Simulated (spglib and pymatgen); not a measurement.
La₆Co₁₃Bi: one structure

Given:

```yaml
crystal:
  lattice:
    - [-4.05483, 4.05483, 11.63728]
    - [4.05483, -4.05483, 11.63728]
    - [4.05483, 4.05483, -11.63728]
  atoms:
    - { symbol: La, position: [0.59930, 0.59930, 0.00000] }
    - { symbol: La, position: [0.40070, 0.40070, 0.00000] }
    - { symbol: La, position: [0.90070, 0.90070, 0.00000] }
    - { symbol: La, position: [0.09930, 0.09930, 0.00000] }
    - { symbol: La, position: [0.48085, 0.98085, 0.81916] }
    - { symbol: La, position: [0.51915, 0.01915, 0.18084] }
    - { symbol: La, position: [0.98085, 0.16169, 0.50000] }
    - { symbol: La, position: [0.01915, 0.83831, 0.50000] }
    - { symbol: La, position: [0.16169, 0.66169, 0.18084] }
    - { symbol: La, position: [0.83831, 0.33831, 0.81916] }
    - { symbol: La, position: [0.66169, 0.48085, 0.50000] }
    - { symbol: La, position: [0.33831, 0.51915, 0.50000] }
    - { symbol: Co, position: [0.50000, 0.00000, 0.50000] }
    - { symbol: Co, position: [0.00000, 0.50000, 0.50000] }
    - { symbol: Co, position: [0.56524, 0.71312, 0.27836] }
    - { symbol: Co, position: [0.43476, 0.28688, 0.72164] }
    - { symbol: Co, position: [0.71312, 0.43476, 0.14788] }
    - { symbol: Co, position: [0.28688, 0.56524, 0.85212] }
    - { symbol: Co, position: [0.93476, 0.21312, 0.14788] }
    - { symbol: Co, position: [0.06524, 0.78688, 0.85212] }
    - { symbol: Co, position: [0.78688, 0.93476, 0.72164] }
    - { symbol: Co, position: [0.21312, 0.06524, 0.27836] }
    - { symbol: Co, position: [0.62097, 0.12097, 0.85332] }
    - { symbol: Co, position: [0.37903, 0.87903, 0.14668] }
    - { symbol: Co, position: [0.12097, 0.26765, 0.50000] }
    - { symbol: Co, position: [0.87903, 0.73235, 0.50000] }
    - { symbol: Co, position: [0.26765, 0.76765, 0.14668] }
    - { symbol: Co, position: [0.73235, 0.23235, 0.85332] }
    - { symbol: Co, position: [0.76765, 0.62097, 0.50000] }
    - { symbol: Co, position: [0.23235, 0.37903, 0.50000] }
    - { symbol: Co, position: [0.79772, 0.29772, 0.27144] }
    - { symbol: Co, position: [0.20228, 0.70228, 0.72856] }
    - { symbol: Co, position: [0.29772, 0.02628, 0.50000] }
    - { symbol: Co, position: [0.70228, 0.97372, 0.50000] }
    - { symbol: Co, position: [0.02628, 0.52628, 0.72856] }
    - { symbol: Co, position: [0.97372, 0.47372, 0.27144] }
    - { symbol: Co, position: [0.52628, 0.79772, 0.50000] }
    - { symbol: Co, position: [0.47372, 0.20228, 0.50000] }
    - { symbol: Bi, position: [0.25000, 0.25000, 0.00000] }
    - { symbol: Bi, position: [0.75000, 0.75000, 0.00000] }
```

Q: What is the symmetry of this crystal? Give space group, standard cell and sites.

A: Tetragonal, point group 4/mmm, Pearson symbol tI80; the primitive cell holds 40 atoms. Sites, in one of the equivalent choices of origin:

Space group I4/mcm (No. 140); a = 8.110 Å, b = 8.110 Å, c = 23.275 Å, α = 90.00°, β = 90.00°, γ = 90.00°

```
atom  site  symmetry       x       y       z
----  ----  --------  ------  ------  ------
La      8f       4..  0.0000  0.0000  0.0993
La     16l       ..m  0.3404  0.1596  0.1787
Co      4d      m.mm  0.0000  0.5000  0.0000
Co     16k       m..  0.0652  0.2131  0.0000
Co     16l       ..m  0.3233  0.1767  0.0557
Co     16l       ..m  0.1143  0.3857  0.0880
Bi      4a       422  0.0000  0.0000  0.2500
```

The structure is the DFT-relaxed one (GGA, GGA+U or r2SCAN) of Materials Project entry mp-1200065. (spglib and pymatgen; tolerance 0.01 Å.)
